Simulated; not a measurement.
# SiGeH2 (chair-type functionalised monolayer): converging the G0W0 gap, part 2 of 2

Aim: see how the G0W0 gap of SiGeH2 (chair-type functionalised monolayer) on PBE moves with empty bands and screening cutoff, and what each rung costs.

G0W0 on PBE, plane waves, PAW; PAW set soft_1. Known limits of the many-body steps: not at the basis limit; coarse mesh for a sheet; no spin-orbit coupling.

So far. Step 4 (813 empty bands, screening to 90 eV): Against the run with 6×6×1 mesh, 378 empty bands, screening to 54 eV, PAW set soft_1 files, the gap moves by +0.05 eV.

**5. 1494 empty bands, screening to 135 eV**

input.yaml

```yaml
crystal:
  lattice:
    - [3.9728191049, 0.0, 0.0]
    - [-1.9864095525, 3.4405622695, 0.0]
    - [0.0, 0.0, 30.7]
  atoms:
    - { symbol: Si, position: [0.3333333333, 0.6666666667, 0.5125844937] }
    - { symbol: Ge, position: [0.6666666667, 0.3333333333, 0.4890252892] }
    - { symbol: H, position: [0.3333333333, 0.6666666667, 0.5614593608] }
    - { symbol: H, position: [0.6666666667, 0.3333333333, 0.4385406392] }
  periodic: [true, true, false]
kpoints:
  mp_grid: { grid: [6, 6, 1] }
hamiltonian:
  xc: pbe
  pseudopotentials: { kind: paw, paw: { folder: soft_1 } }
scf:
  occupations: { method: fixed }
gw:
  n_empty_bands: 1494
  ecut_chi: 135.0
  qp_bands: [v2, c2]
  qp_kpoints: band_edges
  screening: { model: contour_deformation }
```

The run is started by

```
$ dft run input.yaml --threads 4 --pin off --max-ram 17510MiB --backend cpu --events-out ev --progress --plain --runs-dir out
```

Numbers of over 12 decimals in the logs are rounded to 6 here.

What it wrote:

```text
[...]
Crystal: 4 atoms, lattice volume = 419.630 Å³
Basis set: ecut = 420 eV, 8251 PW (Γ)
Bands: 14, of which v1, the nominal top of the filled ones, is band 10 counted from 1 (9 counted from 0)
Symmetry: 6 space group operations
[...]
k-points: 7 of 36 (time reversal used)
[...]
3    12     -1.2536    -4.3288    -3.3978    -8.1933  0.7579    -0.7774    -0.7870  root
     4     9     -7.6372   -16.0452     2.3706   -12.4143  0.7068    -9.0015    -8.8975  root ?
     4    10     -6.6039   -14.4900     1.2382   -12.3281  0.7167    -7.5724    -7.5276  root
     4    11     -1.1860    -6.0697    -3.6434   -10.1957  0.7420    -0.6928    -0.7035  root
     4    12     -1.0832    -6.5735    -3.7791   -10.8160  0.7299    -0.6105    -0.6199  root
[key lines of the parts left out:]
SCF converged after 8 iterations
Free energy (F): -4962.242318 eV
Fermi energy:    -5.052354 eV
```

It took 16 min on 4 threads of AMD EPYC 9R45, shared host; peak memory 7.7 GiB; 62 min of CPU time.

Numbers from this step:

| Item | Value |
| --- | --- |
| bands summed | 1504 |
| plane waves in the screening matrix | 1487 |
| G0W0 gap on the mesh | 3.147 eV |
| k of the valence top | 0, 0, 0 |
| k of the conduction bottom | 0, 0, 0 |
| starting gap on the mesh | 1.795 eV |
| least direct G0W0 gap on the computed points | 3.147 eV |

Against the run with 6×6×1 mesh, 813 empty bands, screening to 90 eV, PAW set soft_1 files, the gap moves by +0.001 eV.

**6. Changing the k mesh: 3×3×1 mesh, 378 empty bands, screening to 54 eV, PAW set soft_1 files**

Only the mesh changes. It samples the long-range screening, which converges on its own terms. Bands and cutoff differ from the step before, so it is read against an earlier run that matches them.

input.yaml, as its differences from that of step 5:

```diff
@@ -12,3 +12,3 @@
 kpoints:
-  mp_grid: { grid: [6, 6, 1] }
+  mp_grid: { grid: [3, 3, 1] }
 hamiltonian:
@@ -19,4 +19,4 @@
 gw:
-  n_empty_bands: 1494
-  ecut_chi: 135.0
+  n_empty_bands: 378
+  ecut_chi: 54.0
   qp_bands: [v2, c2]
```

What it wrote:

```text
[...]
Crystal: 4 atoms, lattice volume = 419.630 Å³
Basis set: ecut = 420 eV, 8251 PW (Γ)
Bands: 14, of which v1, the nominal top of the filled ones, is band 10 counted from 1 (9 counted from 0)
Symmetry: 6 space group operations
[...]
k-points: 3 of 9 (time reversal used)
[...]
0    11     -3.2123    -8.4654    -3.8489   -12.9025  0.7105    -2.6076    -2.6241  root
     0    12     -1.0755    -2.8021    -2.5071    -5.6042  0.7810    -0.7772    -0.7806  root
     1     9     -7.5742   -16.0111     2.8521   -12.4548  0.6931    -8.3048    -8.2784  root
     1    10     -6.1862   -15.2488     2.0269   -12.8108  0.6970    -6.6051    -6.5972  root
     1    11     -2.7416    -6.6227    -3.8068   -10.8190  0.7150    -2.3452    -2.3521  root
     1    12     -0.7119    -4.0681    -3.4902    -7.8896  0.7391    -0.3749    -0.3806  root
[key lines of the parts left out:]
SCF converged after 9 iterations
Free energy (F): -4961.919026 eV
Fermi energy:    -4.983317 eV
```

It took 13 s on 4 threads; peak memory 2.8 GiB; 47 s of CPU time.

This step gave:

```
bands summed                                 : 388
plane waves in the screening matrix          : 403
G0W0 gap on the mesh                         : 2.707 eV
k of the valence top                         : 0, 0, 0
k of the conduction bottom                   : 0, 0, 0
starting gap on the mesh                     : 1.771 eV
least direct G0W0 gap on the computed points : 2.707 eV
```

Against the run with 6×6×1 mesh, 378 empty bands, screening to 54 eV, PAW set soft_1 files, the gap moves by −0.39 eV, while the start moved by −0.02 eV.

**7. Side by side**

Times are wall times on 4 threads of AMD EPYC 9R45, shared host, good to a factor of about two.

```tsv
mesh	files	frequency	bands summed	cutoff (eV)	start (eV)	G0W0 (eV)	time	host memory (GiB)
6×6×1	PAW set soft_1	contour deformation	143	27	1.795	2.942	10 s	1.4
6×6×1	PAW set soft_1	contour deformation	388	54	1.795	3.095	47 s	3.8
6×6×1	PAW set soft_1	contour deformation	823	90	1.795	3.147	3.6 min	11
6×6×1	PAW set soft_1	contour deformation	1504	135	1.795	3.147	16 min	7.7
3×3×1	PAW set soft_1	contour deformation	388	54	1.771	2.707	13 s	2.8
```

How the two edges are built up, in eV (the quasiparticle level is the starting level plus Σx plus Σc less Vxc):

```tsv
run	edge	start	Σx	Σc	Vxc	Z	QP
143 bands	valence top	-5.05	-15.04	1.42	-13.49	0.74	-5.19
143 bands	conduction bottom	-3.26	-9.11	-2.83	-12.95	0.75	-2.25
388 bands	valence top	-5.05	-15.04	1.03	-13.49	0.74	-5.58
388 bands	conduction bottom	-3.26	-9.11	-3.07	-12.95	0.74	-2.48
823 bands	valence top	-5.05	-15.04	0.79	-13.49	0.73	-5.82
823 bands	conduction bottom	-3.26	-9.11	-3.26	-12.95	0.74	-2.67
1504 bands	valence top	-5.05	-15.04	0.68	-13.49	0.73	-5.93
1504 bands	conduction bottom	-3.26	-9.11	-3.37	-12.95	0.74	-2.78
```

**8. Outcome**

```yaml
143_bands_27_ev: 2.942 eV
388_bands_54_ev: 3.095 eV
823_bands_90_ev: 3.147 eV
1504_bands_135_ev: 3.147 eV
estimated_limit_in_bands_and_cutoff: 3.15 eV
mesh_and_start: 6×6×1, PBE
```

A line in one over the bands through the two highest rungs gives 3.15 eV, +0.001 eV from the top rung; the pair below gives 3.19 eV, so the series converges faster than that law. The rungs stand 0.21 eV (143 bands), 0.05 eV (388 bands), 0.00 eV (823 bands) and 0.00 eV (1504 bands) from it. From 143 to 1504 bands the gap moves by +0.21 eV while the time grows 93-fold. Σc changes by −0.74 eV at the valence top and −0.54 eV at the conduction bottom, so the levels themselves move more than the gap between them. On the 3×3×1 mesh in place of 6×6×1 the gap differs by −0.39 eV, of which −0.02 eV is already in the start. The cheapest rung within 0.1 eV of this estimate is that with 388 bands (47 s). The mesh in the plane is coarse for a sheet; gap and any exciton binding can still move on denser ones. The many-body steps are scalar-relativistic: spin-orbit coupling is not in them.

[Paths, hosts, dates, memory and timing lines, banners, echoed tables and standing remarks are left out of the program output.]

[Logs are printed without paths, hosts, clocks, repeated set-up lines and the standing remarks that a program may print on its own settings, such as how far it seeks lower states.]

[Runs of the session that timed out or met a known fault of the program may be left out.]

[Cells called generated may have been cut or substituted from an entry of the Crystallography Open Database or the Materials Project.]

[Hosts, paths, dates, database ids (printed as entryN), source tags and the programs' standing remarks are cut or masked in the printed files.]
